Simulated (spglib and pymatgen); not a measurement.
Space group Cmmm (No. 65); a = 6.556 Å, b = 7.401 Å, c = 3.725 Å, α = β = γ = 90.00°

```tsv
atom	site	symmetry	x	y	z
Al	2b	mmm	0.0000	0.5000	0.0000
Al	4j	m2m	0.5000	0.2787	0.5000
Ni	2a	mmm	0.0000	0.0000	0.0000
Ni	4e	..2/m	0.2500	0.2500	0.0000
Ni	4h	2mm	0.2241	0.5000	0.5000
```

Q: Generate every atomic position in the conventional cell.

A: 16 atoms, in fractional coordinates:

| atom | x | y | z |
|---|---|---|---|
| Al | 0.0000 | 0.5000 | 0.0000 |
| Al | 0.5000 | 0.0000 | 0.0000 |
| Al | 0.0000 | 0.2213 | 0.5000 |
| Al | 0.0000 | 0.7787 | 0.5000 |
| Al | 0.5000 | 0.2787 | 0.5000 |
| Al | 0.5000 | 0.7213 | 0.5000 |
| Ni | 0.0000 | 0.0000 | 0.0000 |
| Ni | 0.5000 | 0.5000 | 0.0000 |
| Ni | 0.2500 | 0.2500 | 0.0000 |
| Ni | 0.2500 | 0.7500 | 0.0000 |
| Ni | 0.7500 | 0.2500 | 0.0000 |
| Ni | 0.7500 | 0.7500 | 0.0000 |
| Ni | 0.2241 | 0.5000 | 0.5000 |
| Ni | 0.2759 | 0.0000 | 0.5000 |
| Ni | 0.7241 | 0.0000 | 0.5000 |
| Ni | 0.7759 | 0.5000 | 0.5000 |

Structure: Materials Project mp-16514, relaxed with DFT. (spglib and pymatgen; tolerance 0.01 Å.)
